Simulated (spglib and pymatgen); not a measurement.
Space group Im-3 (No. 204); a = 8.296 Å, b = 8.296 Å, c = 8.296 Å, α = 90.00°, β = 90.00°, γ = 90.00°

```csv
atom,site,symmetry,x,y,z
Nd,2a,m-3.,0.0000,0.0000,0.0000
Fe,8c,.-3.,0.2500,0.2500,0.2500
As,24g,m..,0.0000,0.1550,0.3434
```

Question: List all atoms of the conventional cell.

Answer: 34 atoms, in fractional coordinates:

```json
[
 {"atom": "Nd", "x": "0.0000", "y": "0.0000", "z": "0.0000"},
 {"atom": "Nd", "x": "0.5000", "y": "0.5000", "z": "0.5000"},
 {"atom": "Fe", "x": "0.2500", "y": "0.2500", "z": "0.2500"},
 {"atom": "Fe", "x": "0.2500", "y": "0.2500", "z": "0.7500"},
 {"atom": "Fe", "x": "0.2500", "y": "0.7500", "z": "0.2500"},
 {"atom": "Fe", "x": "0.2500", "y": "0.7500", "z": "0.7500"},
 {"atom": "Fe", "x": "0.7500", "y": "0.2500", "z": "0.2500"},
 {"atom": "Fe", "x": "0.7500", "y": "0.2500", "z": "0.7500"},
 {"atom": "Fe", "x": "0.7500", "y": "0.7500", "z": "0.2500"},
 {"atom": "Fe", "x": "0.7500", "y": "0.7500", "z": "0.7500"},
 {"atom": "As", "x": "0.0000", "y": "0.1550", "z": "0.3434"},
 {"atom": "As", "x": "0.0000", "y": "0.1550", "z": "0.6566"},
 {"atom": "As", "x": "0.0000", "y": "0.8450", "z": "0.3434"},
 {"atom": "As", "x": "0.0000", "y": "0.8450", "z": "0.6566"},
 {"atom": "As", "x": "0.1550", "y": "0.3434", "z": "0.0000"},
 {"atom": "As", "x": "0.1550", "y": "0.6566", "z": "0.0000"},
 {"atom": "As", "x": "0.1566", "y": "0.5000", "z": "0.3450"},
 {"atom": "As", "x": "0.1566", "y": "0.5000", "z": "0.6550"},
 {"atom": "As", "x": "0.3434", "y": "0.0000", "z": "0.1550"},
 {"atom": "As", "x": "0.3434", "y": "0.0000", "z": "0.8450"},
 {"atom": "As", "x": "0.3450", "y": "0.1566", "z": "0.5000"},
 {"atom": "As", "x": "0.3450", "y": "0.8434", "z": "0.5000"},
 {"atom": "As", "x": "0.5000", "y": "0.3450", "z": "0.1566"},
 {"atom": "As", "x": "0.5000", "y": "0.3450", "z": "0.8434"},
 {"atom": "As", "x": "0.5000", "y": "0.6550", "z": "0.1566"},
 {"atom": "As", "x": "0.5000", "y": "0.6550", "z": "0.8434"},
 {"atom": "As", "x": "0.6550", "y": "0.1566", "z": "0.5000"},
 {"atom": "As", "x": "0.6550", "y": "0.8434", "z": "0.5000"},
 {"atom": "As", "x": "0.6566", "y": "0.0000", "z": "0.1550"},
 {"atom": "As", "x": "0.6566", "y": "0.0000", "z": "0.8450"},
 {"atom": "As", "x": "0.8434", "y": "0.5000", "z": "0.3450"},
 {"atom": "As", "x": "0.8434", "y": "0.5000", "z": "0.6550"},
 {"atom": "As", "x": "0.8450", "y": "0.3434", "z": "0.0000"},
 {"atom": "As", "x": "0.8450", "y": "0.6566", "z": "0.0000"}
]
```

Coordinates from mp-1209892 of the Materials Project (computed, not measured). (spglib and pymatgen; tolerance 0.01 Å.)
